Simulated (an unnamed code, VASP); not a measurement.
**CdF2 in two plane-wave programs**

Wanted: the spread between two codes on one cell, functional and k mesh. The cell is taken from a series of VASP runs on this material, whose earlier steps may have relaxed, scaled or displaced it; both programs get it as it stands.

Calculated with the unnamed code; plane waves, with VASP 6.6.1 beside it; relaxation of cell and atoms at LDA.

## 1. Starting point

Symmetry: Fm-3m, No. 225, cubic system. The conventional cell has a = 5.315 Å, b = 5.315 Å, c = 5.315 Å, α = 90.00°, β = 90.00°, γ = 90.00°. Nearest to Cd lie 8 F at 2.30 Å. Nearest to F lie 4 Cd at 2.30 Å. Farther neighbours and most contacts between anions are not listed.

Structure file:

```xyz
3
Lattice="0.0000 2.6576 2.6576 2.6576 0.0000 2.6576 2.6576 2.6576 0.0000" Properties=species:S:1:pos:R:3 pbc="T T T"
Cd    0.0000    0.0000    0.0000
F     3.9864    3.9864    3.9864
F     1.3288    1.3288    1.3288
```

## 2. VASP: relaxation of cell and atoms, LDA

The relaxed volume is the usual yardstick between codes: its relative difference is about their pressure difference at one cell divided by the bulk modulus.

Lines of VASP's logs that name or quote its potential files are left out.

Contents of INCAR:

```
SYSTEM = CdF2
PREC = Accurate
ENCUT = 520
EDIFF = 1E-06
NELM = 100
ISMEAR = 0
SIGMA = 0.03
LREAL = .FALSE.
ALGO = Normal
GGA = CA
NBANDS = 19
LORBIT = 11
LWAVE = .FALSE.
LCHARG = .FALSE.
KPAR = 4
IBRION = 2
NSW = 50
ISIF = 3
EDIFFG = -0.006
```

Contents of POSCAR:

```
CdF2
1.0
    0.0000000000      2.6575880047      2.6575880047
    2.6575880047      0.0000000000      2.6575880047
    2.6575880047      2.6575880047      0.0000000000
Cd F
1 2
Direct
    0.0000000000      0.0000000000      0.0000000000
    0.7500000000      0.7500000000      0.7500000000
    0.2500000000      0.2500000000      0.2500000000
```

Contents of KPOINTS:

```
Automatic mesh
0
Gamma
8 8 8
0 0 0
```

The projector-augmented-wave data sets are Cd and F (LDA family, release 64).

Command:

```console
$ mpirun -np 4 vasp_std
```

Numbers of over 12 decimals in the logs are rounded to 6 here.

Output:

```text
[banner, memory and clock lines left out]
running    4 mpi-ranks, on    1 nodes
 distrk:  each k-point on    1 cores,    4 groups
 distr:  one band on    1 cores,    1 groups

 POSCAR found type information on POSCAR CdF
 POSCAR found :  2 types and       3 ions
 LDA part: xc-table for (Slater(with rela. corr.)+CA(PZ))
 , standard interpolation
 POSCAR, INCAR and KPOINTS ok, starting setup
 FFT: planning ... GRIDC
 FFT: planning ... GRID_SOFT
 FFT: planning ... GRID
 WAVECAR not read
 entering main loop
       N       E                     dE             d eps       ncg     rms          rms(c)
DAV:   1     0.201044619039E+03    0.20104E+03   -0.15501E+04  1118   0.139E+03
DAV:   2    -0.530363148200E+01   -0.20635E+03   -0.19991E+03  1168   0.361E+02
DAV:   3    -0.142130935319E+02   -0.89095E+01   -0.88812E+01  1227   0.827E+01
DAV:   4    -0.142567256973E+02   -0.43632E-01   -0.43627E-01  1180   0.579E+00
DAV:   5    -0.142568818372E+02   -0.15614E-03   -0.15614E-03  1216   0.321E-01    0.106E+01
DAV:   6    -0.127583069745E+02    0.14986E+01   -0.37527E+00  1431   0.366E+01    0.803E+00
DAV:   7    -0.127683961058E+02   -0.10089E-01   -0.68173E-01  1120   0.800E+00    0.460E+00
DAV:   8    -0.127442228574E+02    0.24173E-01   -0.13032E-01  1171   0.340E+00    0.681E-01
DAV:   9    -0.127361896411E+02    0.80332E-02   -0.27347E-02  1366   0.221E+00    0.868E-02
DAV:  10    -0.127364578911E+02   -0.26825E-03   -0.27108E-03  1135   0.537E-01    0.667E-02
DAV:  11    -0.127364743702E+02   -0.16479E-04   -0.65414E-05  1210   0.128E-01    0.310E-02
DAV:  12    -0.127364713036E+02    0.30666E-05   -0.25150E-05  1138   0.492E-02    0.121E-02
DAV:  13    -0.127364714625E+02   -0.15885E-06   -0.18858E-06  1115   0.177E-02
   1 F= -.12736471E+02 E0= -.12736471E+02  d E =-.127365E+02
 curvature:   0.00 expect dE= 0.000E+00 dE for cont linesearch  0.000E+00
 trial: gam= 0.00000 g(F)=  0.103E-45 g(S)=  0.145E-05 ort = 0.000E+00 (trialstep = 0.100E+01)
 search vector abs. value=  0.145E-05
 reached required accuracy - stopping structural energy minimisation
```

OUTCAR, selected parts (step 2):

```text
ion  position               nearest neighbor table
   1  0.000  0.000  0.000-   2 2.30   2 2.30   2 2.30   2 2.30   3 2.30   3 2.30   3 2.30   3 2.30

  LATTYP: Found a face centered cubic cell.
 ALAT       =     5.3151760094

 Subroutine GETGRP returns: Found 48 space group operations
 (whereof 48 operations were pure point group operations)

The static configuration has the point symmetry O_h .

 Found     29 irreducible k-points:

   k-points           NKPTS =     29   k-points in BZ     NKDIM =     29   number of bands    NBANDS=     19

   dimension x,y,z NGX =    28 NGY =   28 NGZ =   28
   dimension x,y,z NGXF=    56 NGYF=   56 NGZF=   56

   ENCUT  =  520.0 eV  38.22 Ry    6.18 a.u.   6.99  6.99  6.99*2*pi/ulx,y,z

   NELECT =      26.0000    total number of electrons

 k-points in reciprocal lattice and weights: Automatic mesh
   0.00000000  0.00000000  0.00000000       0.002
   0.12500000  0.00000000  0.00000000       0.016
   0.25000000  0.00000000  0.00000000       0.016
   0.37500000  0.00000000  0.00000000       0.016
   0.50000000  0.00000000  0.00000000       0.008
   0.12500000  0.12500000  0.00000000       0.012
   0.25000000  0.12500000  0.00000000       0.047
   0.37500000  0.12500000  0.00000000       0.047
   0.50000000  0.12500000  0.00000000       0.047
[...]
-0.37500000  0.50000000  0.12500000       0.023
  -0.25000000  0.50000000  0.25000000       0.012

 average (electrostatic) potential at core
       1 -39.5274       2 -77.6468       3 -77.6468

 E-fermi :  -1.1402

 k-point     1 :       0.0000    0.0000    0.0000
  band No.  band energies     occupation
    ...
      9      -2.4513      2.00000
     10      -2.4513      2.00000
     11      -1.7586      2.00000
     12      -1.7586      2.00000
     13      -1.7586      2.00000
     14       1.6069      0.00000
     15      11.1568      0.00000
     16      11.1568      0.00000
     17      11.1568      0.00000
     18      16.1535      0.00000
    ...

 k-point     2 :       0.1250    0.0000    0.0000
  band No.  band energies     occupation
    ...
      9      -2.5486      2.00000
     10      -2.5486      2.00000
     11      -1.9051      2.00000
     12      -1.7636      2.00000
     13      -1.7636      2.00000
     14       2.2210      0.00000
     15      10.4342      0.00000
     16      11.4083      0.00000
     17      11.4083      0.00000
     18      17.2104      0.00000
    ...

 k-point     3 :       0.2500    0.0000    0.0000
  band No.  band energies     occupation
    ...
      9      -2.8426      2.00000
     10      -2.8426      2.00000
     11      -2.5012      2.00000
     12      -1.7453      2.00000
     13      -1.7453      2.00000
     14       3.5830      0.00000
     15       9.2636      0.00000
     16      12.0622      0.00000
     17      12.0622      0.00000
     18      17.4218      0.00000
    ...

  Total       -0.0054796     -0.0054796     -0.0054796     -0.0000000     -0.0000000      0.0000000
  in kB       -0.2338637     -0.2338637     -0.2338637     -0.0000000     -0.0000000      0.0000000
  external PRESSURE =      -0.2338637 kB  Pullay stress =       0.0000000 kB

  energy-cutoff  :      520.00
  volume of cell :       37.54
      direct lattice vectors                 reciprocal lattice vectors
     0.000000000  2.657588005  2.657588005    -0.188140524  0.188140524  0.188140524
     2.657588005  0.000000000  2.657588005     0.188140524 -0.188140524  0.188140524
     2.657588005  2.657588005  0.000000000     0.188140524  0.188140524 -0.188140524

 POSITION                                       TOTAL-FORCE (eV/Angst)
 -----------------------------------------------------------------------------------
      0.00000      0.00000      0.00000        -0.000000     -0.000000     -0.000000
      3.98638      3.98638      3.98638        -0.000000     -0.000000     -0.000000
      1.32879      1.32879      1.32879         0.000000      0.000000      0.000000
 -----------------------------------------------------------------------------------
    total drift:                                0.000000      0.000000      0.000000

  FREE ENERGIE OF THE ION-ELECTRON SYSTEM (eV)
  ---------------------------------------------------
  free  energy   TOTEN  =       -12.7364714625 eV

  energy  without entropy=      -12.7364714625  energy(sigma->0) =      -12.73647146

 reached required accuracy - stopping structural energy minimisation

 total charge
# of ion       s       p       d       tot
------------------------------------------
    1        0.250   0.221   9.687  10.157
    2        1.731   4.322   0.000   6.053
    3        1.731   4.322   0.000   6.053
--------------------------------------------------
tot          3.712   8.865   9.687  22.264

[... 3 further parts left out ...]
```

## 3. The unnamed code: relaxation of cell and atoms, LDA

The unnamed code runs on its default PAW (the set named soft_2) files.

The same cell, functional (in two slightly different forms), mesh and smearing now go to the unnamed code, which takes its cutoff from its data sets.

Contents of input.yaml:

```yaml
crystal:
  lattice:
    - [0.0, 2.6575880047, 2.6575880047]
    - [2.6575880047, 0.0, 2.6575880047]
    - [2.6575880047, 2.6575880047, 0.0]
  atoms:
    - { symbol: Cd, position: [0.0, 0.0, 0.0] }
    - { symbol: F, position: [0.75, 0.75, 0.75] }
    - { symbol: F, position: [0.25, 0.25, 0.25] }
hamiltonian:
  xc: lda
  pseudopotentials: { kind: paw }
kpoints:
  mp_grid: { grid: [8, 8, 8] }
scf:
  occupations: { method: gaussian, width: 0.03 }
relax:
  f_tol: 0.01
  max_steps: 60
  cell: { stress_tol: 0.05 }
output:
  forces: true
  stress: true
  write_density: true
  write_potential: true
  elf: true
  volumetric_format: npy
```

Command:

```console
$ dft run input.yaml --threads 4 --pin off --max-ram 9216MiB --backend cpu --events-out ev --progress --plain --runs-dir out
```

Output:

```text
Engine: dft, aarch64-unknown-linux-gnu
Pseudopotentials: kind: paw
Pseudopotential: Cd, paw, valence charge 20, recommended cutoff 420 eV (normal), Cd.paw
Pseudopotential: F, paw, valence charge 7, recommended cutoff 420 eV (normal), F.paw
Functional definition: SPW92
  exchange = slater_x
  correlation = pw_c
Crystal: 3 atoms, lattice volume = 37.540 Å³
Basis set: ecut = 420 eV, 725 PW (Γ)
Bands: 21, of which v1, the nominal top of the filled ones, is band 17 counted from 1 (16 counted from 0)
Symmetry: 48 space group operations
Space group: Fm-3m (ITA 225), of the structure as read, at distance tolerance 3.3e-5 Å
k-points: 29 of 512
Non-local potential: Cd, projectors of the file, l = 0: 3, l = 1: 2, l = 2: 2, l = 3: 1
Non-local potential: F, projectors of the file, l = 0: 2, l = 1: 2, l = 2: 1
PAW form: soft (Blöchl's): semilocal exchange-correlation on the pseudo side does not see the compensation charge
PAW frozen core: Cd, regenerated for the run's functional, and the local potential with it (the file was generated under x = pbe(κ = 0.804, μ = 0.219515), c = pbe(β = 0.066725))
PAW frozen core: F, regenerated for the run's functional, and the local potential with it (the file was generated under x = pbe(κ = 0.804, μ = 0.219515), c = pbe(β = 0.066725))
PAW one-centre angular grid: Cd, 590 points (default); XC on 64 Gauss nodes
PAW one-centre angular grid: F, 110 points (default); XC on 64 Gauss nodes
Initial density: superposition of atomic densities (neutral atoms: chi_scale 0, normalization atom), corrected by the library's trained network
Initial wavefunctions: pseudopotential atomic-orbital guess
Functional: x = slater, c = lda
SCF iter   1: F=—  HF=-9706.394887 eV  |F-HF|=—  |Δ(HF+E_count)|=         —  Δρ=2.36e-2  dr2=1.48e-1  ethr=1.77e-3  ⟨swp⟩=5.7  Hψ=2485  notcnv=0
preconditioner: auto → none  [insulator: Δε(μ)=2.677 eV  Ē_g=16.354 eV  σ=0.030 eV  W_gap=1.00  n_scr=14 (ndim 8)  ℏωp=30.9 eV  f_vac=0.123  D(μ)=0.00/eV (n_scr^D=0)  ε∞_Penn≈4.6]
SCF iter   2: F=—  HF=-9706.358948 eV  |F-HF|=—  |Δ(HF+E_count)|=   3.59e-2  Δρ=1.22e-2  dr2=2.75e-2  ethr=4.34e-4  ⟨swp⟩=2.0  Hψ=1334  notcnv=0
SCF iter   3: F=—  HF=-9706.350293 eV  |F-HF|=—  |Δ(HF+E_count)|=   8.65e-3  Δρ=2.04e-3  dr2=7.34e-4  ethr=8.07e-5  ⟨swp⟩=2.0  Hψ=1097  notcnv=0
SCF iter   4: F=—  HF=-9706.350060 eV  |F-HF|=—  |Δ(HF+E_count)|=   2.33e-4  Δρ=8.57e-4  dr2=8.73e-5  ethr=2.16e-6  ⟨swp⟩=1.6  Hψ=670  notcnv=0
SCF iter   5: F=—  HF=-9706.350020 eV  |F-HF|=—  |Δ(HF+E_count)|=   3.99e-5  Δρ=2.95e-5  dr2=1.60e-7  ethr=2.57e-7  ⟨swp⟩=2.0  Hψ=986  notcnv=0
SCF iter   6: F=-9706.350020 eV  HF=-9706.350020 eV  |F-HF|=1.03e-9  |Δ(HF+E_count)|=   6.81e-9  Δρ=4.18e-6  dr2=3.35e-9  ethr=2.94e-10  ⟨swp⟩=7.0  Hψ=3133  notcnv=0
SCF 1 converged in 6 iterations: F = -9706.350020 eV  dr2 = 3.35e-9
  greatest PAW one-centre occupation: 1.000 electrons in one spin orbital (limit 2), on the Cd atom at site 0 (counted from 0), in its partial waves of l = 0
relax step   1: F+E_penalty+E_count = -9706.35002028 eV  Δ(F+E_penalty+E_count) = +0.000e0 eV  max|allowed force component| = 1.041e-17 eV/Å  Δτ_max = 0.0000 Å  P = -1.244 GPa  Ω = 37.540 Å³  (6 SCF iters, dr2 threshold 1.00e-7 eV, accepted)
[...]
relax step   2: F+E_penalty+E_count = -9706.35340022 eV  Δ(F+E_penalty+E_count) = -3.380e-3 eV  max|allowed force component| = 3.315e-17 eV/Å  Δτ_max = 0.0000 Å  P = -0.013 GPa  Ω = 37.196 Å³  energy of the carried Pulay correction = +2.020e-3 eV  (5 SCF iters, dr2 threshold 3.00e-7 eV, accepted)
[...]
relax step   3: F+E_penalty+E_count = -9706.35153542 eV  Δ(F+E_penalty+E_count) = +1.865e-3 eV  max|allowed force component| = 3.315e-17 eV/Å  Δτ_max = 0.0000 Å  P = -0.106 GPa  Ω = 37.196 Å³  stress off target by 1.06e-1 GPa  SCF on the basis re-selected at this cell (its energy is not comparable with the rows above)  (6 SCF iters)
[...]
relax step   4: F+E_penalty+E_count = -9706.35171796 eV  Δ(F+E_penalty+E_count) = -1.825e-4 eV  max|allowed force component| = 3.893e-17 eV/Å  Δτ_max = 0.0000 Å  P = -0.002 GPa  Ω = 37.166 Å³  energy of the carried Pulay correction = +1.726e-4 eV  (4 SCF iters, dr2 threshold 2.83e-8 eV, accepted)
[...]
relax step   5: F+E_penalty+E_count = -9706.35155206 eV  Δ(F+E_penalty+E_count) = +1.659e-4 eV  max|allowed force component| = 4.356e-17 eV/Å  Δτ_max = 0.0000 Å  P = -0.006 GPa  Ω = 37.166 Å³  stress off target by 6.01e-3 GPa  SCF on the basis re-selected at this cell (its energy is not comparable with the rows above)  (4 SCF iters)
basis re-selected at this cell: Δ(F+E_penalty+E_count) = +1.659e-4 eV, ΔP = -0.004 GPa vs the last step (what re-selecting the basis moved, of the pressure what is left beyond the Pulay correction that the steps carried, after the strain that the cell walked since its last selection, with what the two solves' SCF thresholds leave and, on support functions, any second-order correction that the steps lacked; it is no m [...]
SCF converged after 4 iterations
Free energy (F): -9706.351552 eV
Harris-Foulkes:  -9706.351552 eV  (|F-HF|=0.00e0)
Internal energy: -9706.351552 eV  (E = F + TS)
E sigma→0 (E₀):  -9706.351552 eV
Fermi energy:    8.305589 eV
--- Per-component energies (eV) ---
  E_band       = -467.084491
  E_kinetic    = 916.403806
  E_local      = -4133.179543  (includes V_loc(G=0)·N_el)
  E_nonlocal   = 196.203713
  E_hartree    = 1828.093641
  E_xc         = -330.418951
  E_vxc        = -421.915834  (∫ρ·V_xc dr)
  E_paw        = -4325.766230  (= ΣΔE_a)
  E_vpaw       = -680.788090  (= ΣTr[D̂ρ^β])
  E_aug_tail   = 0.004109  (compensation charges beyond the density's cutoff)
  E_ewald      = -3858.685169
  E_core_change = 0.993072  (= ΣΔE_core)
  E_smearing   = -0.000000  (= −TS)
  E_closure    = -0.000000  (closes the sum)
  Σ components = -9706.351552   (vs F -9706.351552, Δ=0.00e0)
--- Forces (eV/Å), atoms counted from 1 ---
  atom   1  Cd     0.00000000     0.00000000     0.00000000
  atom   2  F      0.00000000     0.00000000     0.00000000
  atom   3  F     -0.00000000    -0.00000000    -0.00000000
  max |Σ_I F_I| component: 1.39e-17 eV/Å
--- Stress (GPa, compression-positive) ---
       -0.006012      -0.000000      -0.000000
       -0.000000      -0.006012      -0.000000
       -0.000000      -0.000000      -0.006012
  P = ⅓ Tr σ = -0.0060 GPa (-0.060 kbar)
--- Band table (eV; the first three rows and the last of 29) ---
  k-point 0: bands = [... 13 lower, 5.6541, 6.4032, 6.4032, 6.4032, 9.8015, 19.3464, 19.3464, 19.3464]
  k-point 1: bands = [... 13 lower, 5.5608, 6.2491, 6.3943, 6.3943, 10.4158, 18.6194, 19.6029, 19.6029]
  k-point 2: bands = [... 13 lower, 5.2691, 5.6404, 6.4081, 6.4081, 11.7826, 17.4420, 20.2712, 20.2712]
  k-point 28: bands = [... 13 lower, 5.1446, 5.1446, 6.0638, 6.8092, 15.0460, 18.0051, 18.5619, 18.5619]
--- Relaxed structure (3 steps of the walk, 3 accepted, 2 SCFs on fresh bases) ---
  F+E_penalty+E_count = -9706.35155206 eV   max|allowed force component| = 4.356e-17 eV/Å   (the final SCF, on the basis selected at the relaxed cell)
  cell:  # Å, volume = 37.1661 Å³
    - [0, 2.648739, 2.648739]
    - [2.648739, 0, 2.648739]
    - [2.648739, 2.648739, 0]
  atoms:
    - { symbol: Cd, position: [0, 0, 0] }
    - { symbol: F, position: [0.750000, 0.750000, 0.750000] }
    - { symbol: F, position: [0.250000, 0.250000, 0.250000] }
```

It took 1.8 s on 4 threads of Arm Neoverse V2, shared host; peak memory 0.32 GiB; 5.9 s of CPU time.

## 4. Side by side

Known differences besides the potentials themselves: the two LDA forms differ slightly; both relaxations stop at a tolerance, which leaves soft axes loose, and VASP keeps its plane-wave basis; the data sets hold 34 valence electrons in the unnamed code (default PAW (the set named soft_2) files) and 26 in VASP; the cutoff is 420 eV in the unnamed code and 520 eV in VASP; VASP's log shows a relativistic correction to its local exchange, the unnamed code's none; the unnamed code adds a Pulay correction to the stress that steers its cell, VASP none. Total energies have different zeros and are not compared.

The two programs side by side:

| quantity | unnamed code | VASP | difference |
| --- | --- | --- | --- |
| volume (Å³) | 37.17 | 37.54 | -1.00 % |
| edge a after relaxation, in the typed setting (Å) | 3.746 | 3.758 | -0.33 % |

The walks stopped with -0.01 GPa left in the unnamed code and -0.02 GPa in VASP; each walk ends within a tolerance, so the volume difference is uncertain by about these residues over the bulk modulus, most in soft cells.

## 5. Outcome

```
difference in volume (relaxation of cell and atoms, LDA) : -1.00 %
```

**Reading.** The difference in volume is -1.00 % (relaxation of cell and atoms, LDA), within the 1.2 % picked in this series as the mark of a large difference, as far as the stopping tolerances let one tell. How closely two codes agree says nothing of how well the functional describes the real material.

[Lines on the potential files, build, host, timing and source positions are cut from VASP's logs without a mark.]

[Logs are printed without paths, hosts, clocks, repeated set-up lines and the standing remarks that a program may print on its own settings, such as how far it seeks lower states.]

[Hosts, paths, dates, database ids (printed as entryN), source tags and the programs' standing remarks are cut or masked in the printed files.]
